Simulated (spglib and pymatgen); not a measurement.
TbB2Os structure problem

Consider the following.

```yaml
crystal:
  lattice:
    - [5.90238, 0.00000, 0.00000]
    - [0.00000, 5.31623, 0.00000]
    - [0.00000, 0.00000, 6.38455]
  atoms:
    - { symbol: Tb, position: [0.00942, 0.25000, 0.66405] }
    - { symbol: Tb, position: [0.99058, 0.75000, 0.33595] }
    - { symbol: Tb, position: [0.49058, 0.75000, 0.16405] }
    - { symbol: Tb, position: [0.50942, 0.25000, 0.83595] }
    - { symbol: B, position: [0.36376, 0.08272, 0.45982] }
    - { symbol: B, position: [0.63624, 0.91728, 0.54018] }
    - { symbol: B, position: [0.13624, 0.91728, 0.95982] }
    - { symbol: B, position: [0.86376, 0.08272, 0.04018] }
    - { symbol: B, position: [0.86376, 0.41728, 0.04018] }
    - { symbol: B, position: [0.13624, 0.58272, 0.95982] }
    - { symbol: B, position: [0.63624, 0.58272, 0.54018] }
    - { symbol: B, position: [0.36376, 0.41728, 0.45982] }
    - { symbol: Os, position: [0.17653, 0.25000, 0.18062] }
    - { symbol: Os, position: [0.82347, 0.75000, 0.81938] }
    - { symbol: Os, position: [0.32347, 0.75000, 0.68062] }
    - { symbol: Os, position: [0.67653, 0.25000, 0.31938] }
```

Task: What is the symmetry of this crystal? Give space group, standard cell and sites.

Result: Orthorhombic, point group mmm, Pearson symbol oP16; the primitive cell holds 16 atoms. Sites, in one of the equivalent choices of origin:

Space group Pnma (No. 62); a = 5.902 Å, b = 5.316 Å, c = 6.385 Å, α = β = γ = 90.00°

```csv
atom,site,symmetry,x,y,z
Tb,4c,.m.,0.0094,0.2500,0.6641
B,8d,1,0.3638,0.0827,0.4598
Os,4c,.m.,0.1765,0.2500,0.1806
```

The structure is the DFT-relaxed one (GGA, GGA+U or r2SCAN) of Materials Project entry mp-1189495. (spglib and pymatgen; tolerance 0.01 Å.)
